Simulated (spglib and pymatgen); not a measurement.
Total pair distribution g(r) of the ideal crystal, all pairs weighted alike, broadened by a Gaussian of σ = 0.08 Å:

(r (Å), g(r)): (2.0, 0.00); (2.1, 0.05); (2.2, 0.92); (2.3, 3.92); (2.4, 3.91); (2.5, 1.24); (2.6, 0.18); (2.7, 0.01); (2.8, 0.00); (2.9, 0.06); (3.0, 0.63); (3.1, 1.49); (3.2, 1.87); (3.3, 2.35); (3.4, 1.72); (3.5, 0.69); (3.6, 0.27); (3.7, 0.34); (3.8, 1.82); (3.9, 2.89); (4.0, 1.37); (4.1, 0.83); (4.2, 0.86); (4.3, 0.23); (4.4, 0.02); (4.5, 0.12); (4.6, 0.62); (4.7, 0.83); (4.8, 0.52); (4.9, 1.14); (5.0, 1.42); (5.1, 0.68); (5.2, 0.20); (5.3, 0.53); (5.4, 1.59); (5.5, 2.88); (5.6, 2.17); (5.7, 0.63); (5.8, 0.85); (5.9, 1.42); (6.0, 1.08)

Q: Which structure gives this pair distribution?
(A) FeCo, Pm-3m (No. 221), a = b = c = 2.8390 Å, α = β = γ = 90.00°
(B) CoAs2, Pnnm (No. 58), a = 5.0637 Å, b = 5.8564 Å, c = 3.0997 Å, α = β = γ = 90.00°
(C) CoSi2, Fm-3m (No. 225), a = b = c = 5.3128 Å, α = β = γ = 90.00°
(D) CoSn, P6/mmm (No. 191), a = b = 5.2460 Å, c = 4.1876 Å, α = β = 90.00°, γ = 120.00°

A: B, CoAs2, Pnnm (No. 58), a = 5.0637 Å, b = 5.8564 Å, c = 3.0997 Å, α = β = γ = 90.00°

Other candidates: FeCo, DFT-relaxed, Materials Project mp-2090; CoSn, DFT-relaxed, Materials Project mp-20536; CoSi2, DFT-relaxed, Materials Project mp-2379.

Coordinates from mp-1018672 of the Materials Project (computed, not measured). Analysis: spglib and pymatgen, 0.01 Å.
